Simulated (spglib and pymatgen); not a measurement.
Space group I-4 (No. 82); a = 5.654 Å, b = 5.654 Å, c = 11.169 Å, α = 90.00°, β = 90.00°, γ = 90.00°

```tsv
atom	site	symmetry	x	y	z
Al	2b	-4..	0.0000	0.0000	0.5000
Ga	2c	-4..	0.0000	0.5000	0.2500
Cu	2d	-4..	0.5000	0.0000	0.2500
Cu	2a	-4..	0.0000	0.0000	0.0000
Se	8g	1	0.2524	0.2473	0.3763
```

Problem. Generate every atomic position in the conventional cell.

Solution. 16 atoms, in fractional coordinates:

```json
[
 {"atom": "Al", "x": "0.0000", "y": "0.0000", "z": "0.5000"},
 {"atom": "Al", "x": "0.5000", "y": "0.5000", "z": "0.0000"},
 {"atom": "Ga", "x": "0.0000", "y": "0.5000", "z": "0.2500"},
 {"atom": "Ga", "x": "0.5000", "y": "0.0000", "z": "0.7500"},
 {"atom": "Cu", "x": "0.0000", "y": "0.5000", "z": "0.7500"},
 {"atom": "Cu", "x": "0.5000", "y": "0.0000", "z": "0.2500"},
 {"atom": "Cu", "x": "0.0000", "y": "0.0000", "z": "0.0000"},
 {"atom": "Cu", "x": "0.5000", "y": "0.5000", "z": "0.5000"},
 {"atom": "Se", "x": "0.2473", "y": "0.7476", "z": "0.6237"},
 {"atom": "Se", "x": "0.2476", "y": "0.2527", "z": "0.8763"},
 {"atom": "Se", "x": "0.2524", "y": "0.2473", "z": "0.3763"},
 {"atom": "Se", "x": "0.2527", "y": "0.7524", "z": "0.1237"},
 {"atom": "Se", "x": "0.7473", "y": "0.2476", "z": "0.1237"},
 {"atom": "Se", "x": "0.7476", "y": "0.7527", "z": "0.3763"},
 {"atom": "Se", "x": "0.7524", "y": "0.7473", "z": "0.8763"},
 {"atom": "Se", "x": "0.7527", "y": "0.2524", "z": "0.6237"}
]
```

Coordinates from mp-1228950 of the Materials Project (computed, not measured). (spglib and pymatgen; tolerance 0.01 Å.)
